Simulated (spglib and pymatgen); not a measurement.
Simulated powder pattern, Cu Kα, λ = 1.54184 Å (kinematic, ideal powder, no thermal factors, no anomalous dispersion; the 14 strongest lines at most, above 1 %, up to 2θ = 90°):

```
2θ (°)  I/Imax (%)
------  ----------
17.42           38
27.72           28
27.92           41
28.91           43
29.06           67
29.11           54
29.42           17
30.47          100
33.59           19
33.75           27
33.81           22
43.58           26
45.10           16
50.19           16
```

Task: Which structure gives this pattern?
A. CaSiO3, P-1 (No. 2), a = 6.7405 Å, b = 6.7860 Å, c = 9.4121 Å, α = 69.27°, β = 83.66°, γ = 75.81°
B. BaSiO3, P2₁2₁2₁ (No. 19), a = 4.6380 Å, b = 5.6917 Å, c = 12.7079 Å, α = β = γ = 90.00°
C. CaTiO3, Cmcm (No. 63), a = 7.6126 Å, b = 7.6928 Å, c = 7.6851 Å, α = β = γ = 90.00°
D. Ca3SiO5, R3m, hexagonal axes (No. 160), a = b = 7.0898 Å, c = 25.8095 Å, α = β = 90.00°, γ = 120.00°

Result: A, CaSiO3, P-1 (No. 2), a = 6.7405 Å, b = 6.7860 Å, c = 9.4121 Å, α = 69.27°, β = 83.66°, γ = 75.81°

Other candidates: CaTiO3, DFT-relaxed, Materials Project mp-1205364; Ca3SiO5, DFT-relaxed, Materials Project mp-27917; BaSiO3, DFT-relaxed, Materials Project mp-7339.

Coordinates from mp-4428 of the Materials Project (computed, not measured). Analysis: spglib and pymatgen, 0.01 Å.
